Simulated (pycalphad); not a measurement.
Computed with pycalphad from the COST 507 light-alloy database (1999), at 1 atm. These are 1990s assessments: newer ones move some temperatures and phases. Amounts are mole fractions of atoms.

Problem. Give the equilibrium state of Li-42.2Mg (at.%) at 710 K.

Solution. BCC_A2, fraction 0.756, with 44.8 Mg at.%; LIQUID, fraction 0.244, with 34.0 Mg at.%.

BCC_A2 is bcc.
